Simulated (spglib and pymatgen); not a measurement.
Data:

```yaml
crystal:
  lattice:
    - [5.85920, 0.00000, 0.00000]
    - [0.00000, 5.90807, 0.00000]
    - [-5.83152, 0.00000, 8.30971]
  atoms:
    - { symbol: Sr, position: [0.24243, 0.46885, 0.74964] }
    - { symbol: Sr, position: [0.75757, 0.53115, 0.25036] }
    - { symbol: Sr, position: [0.75757, 0.96885, 0.75036] }
    - { symbol: Sr, position: [0.24243, 0.03115, 0.24964] }
    - { symbol: Ho, position: [0.50000, 0.50000, 0.50000] }
    - { symbol: Ho, position: [0.50000, 0.00000, 0.00000] }
    - { symbol: Sb, position: [0.00000, 0.00000, 0.50000] }
    - { symbol: Sb, position: [0.00000, 0.50000, 0.00000] }
    - { symbol: O, position: [0.31129, 0.01982, 0.73642] }
    - { symbol: O, position: [0.68871, 0.98018, 0.26358] }
    - { symbol: O, position: [0.68871, 0.51982, 0.76358] }
    - { symbol: O, position: [0.31129, 0.48018, 0.23642] }
    - { symbol: O, position: [0.15891, 0.22670, 0.95941] }
    - { symbol: O, position: [0.84109, 0.77330, 0.04059] }
    - { symbol: O, position: [0.84109, 0.72670, 0.54059] }
    - { symbol: O, position: [0.15891, 0.27330, 0.45941] }
    - { symbol: O, position: [0.76685, 0.20239, 0.53868] }
    - { symbol: O, position: [0.23315, 0.79761, 0.46132] }
    - { symbol: O, position: [0.23315, 0.70239, 0.96132] }
    - { symbol: O, position: [0.76685, 0.29761, 0.03868] }
```

**Question.** Find the space group, the conventional cell and the occupied Wyckoff positions.

**Answer.** Monoclinic, point group 2/m, Pearson symbol mP20; the primitive cell holds 20 atoms. Sites, in one of the equivalent choices of origin:

Space group P2₁/c (No. 14); a = 5.859 Å, b = 5.908 Å, c = 10.152 Å, α = 90.00°, β = 125.06°, γ = 90.00°

| atom | site | symmetry | x | y | z |
|---|---|---|---|---|---|
| Sr | 4e | 1 | 0.2424 | 0.0312 | 0.2496 |
| Ho | 2b | -1 | 0.5000 | 0.5000 | 0.5000 |
| Sb | 2c | -1 | 0.0000 | 0.0000 | 0.5000 |
| O | 4e | 1 | 0.3113 | 0.4802 | 0.2364 |
| O | 4e | 1 | 0.1589 | 0.2733 | 0.4594 |
| O | 4e | 1 | 0.7669 | 0.2976 | 0.0387 |

The structure is the DFT-relaxed one (GGA, GGA+U or r2SCAN) of Materials Project entry mp-558039. By spglib and pymatgen, symprec 0.01 Å.
